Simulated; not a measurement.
Checking a run of the unnamed code on a sheet of SnSe2 (3 atoms in the cell). The aim is a self-consistent single point with DFT, PBE, plane waves, default PAW files.

Input as run:

Input for a build of the unnamed code from before 0.2:
```yaml
crystal:
  lattice:
    - [3.812082, 0.000000, 0.000000]
    - [-1.906040, 3.301360, 0.000000]
    - [0.000000, 0.000000, 17.099736]
  atoms:
    - { symbol: Sn, position: [0.000000, 0.000000, 0.500000] }
    - { symbol: Se, position: [0.333333, 0.666667, 0.590637] }
    - { symbol: Se, position: [0.666667, 0.333333, 0.409363] }
basis:
  ecutwfc: 420.0 eV
  ecutrho_ratio: 1
kpoints:
  mp_grid:
    grid: [7, 7, 1]
hamiltonian:
  xc: pbe
  pseudopotentials:
    kind: paw
scf:
  occupations:
    method: fermi_dirac
    width: 0.136 eV
output:
  forces: true
  eigenvalues: true
  stress: true
```

The program printed (abridged):

```
   [... lines left out ...]
WARN dft: RAYON_NUM_THREADS=1 ignored (pool sized by the plan → 1); use --threads N
scf.n_bands auto-derived: 29 (N_el = 46.0; filled up to band 23; 28 by the electrons, moments and atoms)
Pseudopotentials: kind: paw
Pseudopotential: Sn, paw, valence charge 14
Pseudopotential: Se, paw, valence charge 16
Crystal: 3 atoms, lattice volume = 215.201 Å³
Basis set: ecut = 420 eV, 4221 PW (Γ), exchange–correlation on 40×40×180 points (8 copies of the dense FFT grid, shifted against one another)
Bands: 29, of which v1, the nominal top of the filled ones, is band 23 counted from 1 (22 counted from 0)
Symmetry: 12 space group operations
Space group: P-3m1 (ITA 164), of the structure as read, at distance tolerance 6.0e-5 Å
k-points: 8 of 49
Initial density: superposition of atomic densities (neutral atoms: chi_scale 0, normalization atom), corrected by the library's trained network
Initial wavefunctions: pseudopotential atomic-orbital guess
Eigensolver: davidson
Functional: x = pbe(κ = 0.804, μ = 0.2195149727645171), c = pbe(β = 0.06672455060314922)
SCF iter   1: F=—  HF=-16965.046567 eV  |F-HF|=—  |Δ(HF+E_count)|=         —  Δρ=9.54e-4  dr2=4.35e-3  ethr=1.77e-3  ⟨swp⟩=7.4  Hψ=1095  notcnv=0
all-band conjugate gradients solve this SCF's bands
preconditioner: auto → Resta (q_TF=auto, 2.110 Å⁻¹)
SCF iter   2: F=—  HF=-16965.046758 eV  |F-HF|=—  |Δ(HF+E_count)|=   1.91e-4  Δρ=5.78e-4  dr2=8.53e-4  ethr=9.45e-6  ⟨swp⟩=3.4  Hψ=574  notcnv=0
SCF iter   3: F=—  HF=-16965.047002 eV  |F-HF|=—  |Δ(HF+E_count)|=   2.45e-4  Δρ=2.64e-4  dr2=1.04e-4  ethr=1.85e-6  ⟨swp⟩=3.0  Hψ=340  notcnv=0
SCF iter   4: F=—  HF=-16965.047351 eV  |F-HF|=—  |Δ(HF+E_count)|=   3.49e-4  Δρ=9.57e-5  dr2=1.38e-5  ethr=2.25e-7  ⟨swp⟩=2.0  Hψ=333  notcnv=0
SCF iter   5: F=—  HF=-16965.047454 eV  |F-HF|=—  |Δ(HF+E_count)|=   1.02e-4  Δρ=3.52e-5  dr2=2.55e-6  ethr=3.01e-8  ⟨swp⟩=2.9  Hψ=423  notcnv=0
SCF iter   6: F=-16965.047481 eV  HF=-16965.047479 eV  |F-HF|=2.22e-6  |Δ(HF+E_count)|=   2.52e-5  Δρ=8.40e-6  dr2=5.94e-8  ethr=2.17e-10  ⟨swp⟩=8.6  Hψ=1243  notcnv=0
SCF 1 converged in 6 iterations: F = -16965.047481 eV  dr2 = 5.94e-8
Free energy (F): -16965.047481 eV
Internal energy: -16965.035929 eV  (E = F + TS)
E sigma→0 (E₀):  -16965.041705 eV
Entropy (-TS):   -0.011552 eV (-3.851 meV/atom)
Fermi energy:    -0.474773 eV
--- Forces (eV/Å), atoms counted from 1 ---
  atom   1  Sn     0.00000000    -0.00000000     0.00000000
  atom   2  Se     0.00000000    -0.00000000     0.32230979
  atom   3  Se    -0.00000000     0.00000000    -0.32230979
--- Stress (GPa, compression-positive) ---
        5.933391      -0.000000       0.000000
       -0.000000       5.933391      -0.000000
        0.000000      -0.000000       5.736039
  P = ⅓ Tr σ = 5.8676 GPa (58.676 kbar)
  The stress holds the Pulay correction, which leaves out the density cutoff's part. Without it, at fixed plane waves, as pw.x and ABINIT print it …
settings of this run that can trade accuracy for cost: basis.ecutrho_ratio < 4. Do not mix this run's numbers with those of runs without the same settings …
```

### Question
Is anything amiss in this input, and did it matter?

### Answer
The run is not sound. The fault is a density cutoff or grid that is too coarse. The density and potential grid has to resolve products of orbitals and any augmentation charge. To fix it, restore the density cutoff. The run converged in 6 iterations without an error; against the sound input the free energy falls by 572 meV/atom, the largest force goes from 0.637 to 0.322 eV/Å and the gap on the mesh hardly changes (1.005 to 1.000 eV). The full log also holds (shortened here): “WARN basis.ecutrho_ratio = 1 (ecutrho = 420 eV) is below the records' recommended cutoff”.

The sound input it was made from differs as follows (other fixes are possible):
```diff
-  ecutrho_ratio: 1
```

With that input, the run converged in 7 iterations: free energy E − TS (on the zero of these files) -16963.3315 eV; gap on the k-point mesh 1.01 eV; pressure averaged over the cell with its vacuum 1.36 GPa; largest force (vector length) 0.637 eV/Å (DFT, PBE, plane waves, default PAW files).

On the sound input: the starting cell was generated: these elements placed on a structure prototype, without a prior relaxation; it need not be a known phase or ordering of this composition. Its lattice was rescaled in the plane by a random factor within 2.5 % of one.
